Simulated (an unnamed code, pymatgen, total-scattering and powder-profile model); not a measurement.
**Polymorphs of MgBe3S4 by powder diffraction**

The pattern is calculated, not measured: kinematic powder X-ray diffraction, neutral independent atoms without anomalous dispersion, Lorentz-polarisation factor of an unpolarised beam without monochromator (pymatgen; isotropic B of 1.3 Å² (S), 1.05 Å² (Mg) and 1.74 Å² (Be)).

Reference patterns for Cu Kα1 X-rays, λ = 1.54056 Å (the strongest 22 lines at most, each phase's strongest in the range = 100):

A. MgBe3S4: Pm, a = 5.887 Å, b = 3.560 Å, c = 6.298 Å, β = 90.04°, 8 atoms in the cell, 2.26 g/cm³.

```csv
2θ (°),d (Å),I,hkl
14.05,6.2979,2.2,001
15.04,5.8866,5.5,100
20.63,4.3020,0.1,1 0 -1
20.64,4.2990,2.0,101
24.99,3.5600,3.1,010
28.32,3.1490,43.4,002
28.78,3.0991,100.0,011
29.29,3.0462,2.6,110
30.34,2.9433,89.5,200
32.20,2.7775,31.3,1 0 -2
32.22,2.7758,34.7,102
32.62,2.7427,68.1,1 1 -1
32.63,2.7419,59.1,111
33.57,2.6672,5.7,2 0 -1
33.59,2.6657,7.3,201
38.12,2.3587,9.1,012
39.70,2.2684,7.5,210
```

B. MgBe3S4: P-43m, a = 5.093 Å, 8 atoms in the cell, 2.26 g/cm³.

```csv
2θ (°),d (Å),I,hkl
17.40,5.0927,0.1,100
24.70,3.6011,6.0,110
30.38,2.9403,100.0,111
35.22,2.5463,17.7,200
39.54,2.2775,8.6,210
```

All phases are invented structures, not known compounds.

Simulated profile: kinematic lines, pseudo-Voigt shape with a Gaussian part from the instrument and a Lorentzian part 0.9λ/(D cos θ) + 4ε tan θ from the sample; no absorption or asymmetry.

The scan: X-rays of λ = 0.4138 Å; 2° to 9° in steps of 0.005°; instrument width H² = U tan²θ + V tan θ + W with U = 0.00133, V = -0.000198, W = 6.37e-05 deg²; strongest peak 3000 counts, Poisson noise, background 1 % of it at low angle. Picked peaks:

```tsv
2θ (°)	height
3.762	1.6
4.030	4.5
5.521	1.8
6.665	2.2
7.534	35.1
7.656	81.1
8.062	70.0
8.546	53.9
8.654	100.0
8.902	11.1
```

Q: Which form is this?

A (MgBe3S4, Pm): its lines 100 (d = 5.887 Å) at 4.03°, 002 (d = 3.149 Å) at 7.53° and 011 (d = 3.099 Å) at 7.66° stand free of the others.

The sample is form A alone (crystallites of 100 nm and microstrain 0.0005).

Measured cost of this study's runs, whether or not they are used above (MgBe3S4), all on 4 threads of AMD EPYC 9B45 (Zen 5), shared host:

| program | run | level | atoms | k-mesh | cutoff | runs | wall time |
| --- | --- | --- | --- | --- | --- | --- | --- |
| pymatgen | X-ray powder pattern | – | – | – | – | 2 | 0.79 to 0.81 s each |
| unnamed code | cell relaxation | PBE | 8 | 5×7×4 | 420 eV | 1 | 7.1 s |
| unnamed code | cell relaxation | PBE | 8 | 5×5×5 | 420 eV | 1 | 1.2 s |

[Logs are printed without paths, hosts, clocks, repeated set-up lines and the standing remarks that a program may print on its own settings, such as how far it seeks lower states.]

[A formula made up here can match a known compound.]
